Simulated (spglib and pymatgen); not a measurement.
## BiPd structure problem

```
BiPd
1.0
    4.46589    -3.64608     0.00000
    4.46589     3.64608     0.00000
    0.00000     0.00000    10.79937
Bi Pd
8 8
Direct
  0.39251   0.14657   0.72073
  0.60749   0.85343   0.22073
  0.85343   0.60749   0.72073
  0.14657   0.39251   0.22073
  0.12272   0.87728   0.00634
  0.87728   0.12272   0.50634
  0.36703   0.63297   0.50132
  0.63297   0.36703   0.00132
  0.09063   0.90937   0.27888
  0.90937   0.09063   0.77888
  0.33218   0.66782   0.77200
  0.66782   0.33218   0.27200
  0.13206   0.37674   0.94400
  0.86794   0.62326   0.44400
  0.62326   0.86794   0.94400
  0.37674   0.13206   0.44400
```

### Question
Give the reciprocal lattice vectors (with 2π) and the volume of the Brillouin zone.

### Answer
rows in 1/Å:
```
 0.7035  -0.8616   0.0000
 0.7035   0.8616   0.0000
 0.0000   0.0000   0.5818
```

Zone volume 0.7053 Å⁻³.

### Question
How many irreducible k-points remain of a Γ-centred 8×8×4 mesh, with time reversal?

### Answer
63 of 256.

The structure is the DFT-relaxed one (GGA, GGA+U or r2SCAN) of Materials Project entry mp-569727. Worked out with spglib and pymatgen to 0.01 Å.
